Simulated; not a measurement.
Space group P4/nmm, origin choice 1 (No. 129); a = b = 4.899 Å, c = 4.565 Å, α = β = γ = 90.00°

```
atom  site  symmetry       x       y       z
----  ----  --------  ------  ------  ------
Sn      2c       4mm  0.5000  0.0000  0.2676
S       2a      -4m2  0.0000  0.0000  0.0000
```

All Sn atoms are moved by 0.15 Å along [001], the rest is kept.

Q: Which space group has the crystal after this change?

A: Tetragonal, point group 4mm (order 8, from 16), Pearson symbol tP4. Sites in one of the equivalent settings:

Space group P4mm (No. 99); a = 4.8995 Å, b = 4.8995 Å, c = 4.5654 Å, α = 90.00°, β = 90.00°, γ = 90.00°

```
atom  site  symmetry       x       y       z
----  ----  --------  ------  ------  ------
Sn      1b       4mm  0.5000  0.5000  0.3004
Sn      1a       4mm  0.0000  0.0000  0.7653
S       2c      2mm.  0.0000  0.5000  0.0000
```

Cell and atoms are relaxed ones (PBE, not spin-polarised, no dispersion term). This is a model phase: the elements were set into a structure type, and it need not exist. Worked out with spglib and pymatgen to 0.01 Å.
